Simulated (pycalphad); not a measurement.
Effect of Ta content in Ti-Ta

Source of the numbers: pycalphad with the COST 507 light-alloy database (1999); pressure 1 atm. The database dates from 1999; later assessments differ in places, in temperatures and in the compounds included. Amounts are mole fractions of atoms.

Q: One of these alloys has its liquidus at 1743 °C, its solidus at 1716 °C, and holds BCC_A2 1.00 at 1017 °C. Which?
A. Ti-24.79Ta (wt.%)
B. Ti-64.1Ta (wt.%)
C. Ti-19.47Ta (wt.%)
D. Ti-34.08Ta (wt.%)

A: C, Ti-19.47Ta (wt.%). The others: Ti-24.79Ta (wt.%), liquidus 1767, solidus 1731; Ti-34.08Ta (wt.%), liquidus 1812, solidus 1761; Ti-64.1Ta (wt.%), liquidus 2034, solidus 1907

BCC_A2 is bcc.
